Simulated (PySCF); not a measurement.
Mg(SeH)(OSiH3) (H₄MgOSeSi), SMILES [SiH3][O][Mg][SeH].

The structure is a stationary point at B3LYP-D3(BJ)/def2-SVP. The structure was generated by enumeration; whether it is a known compound was not checked. One conformer was computed; it need not be the lowest.

Computed with PBE/def2-TZVP (PySCF).

Gas-phase values at a fixed geometry.

The total energy is -2968.20333 hartree and the highest occupied level is -5.95 eV. The lowest empty level is -2.33 eV and the orbital gap is 3.61 eV. The dipole moment comes out as 0.83 D. The quadrupole, principal values (traceless, Buckingham form, about the centre of nuclear charge) comes out as -16.39, 4.73, 11.66 D·Å, the mean static polarisability is 85.1 bohr³ (12.61 Å³) and the polarisability, principal values comes out as 71.1, 74.1, 110.2 bohr³.
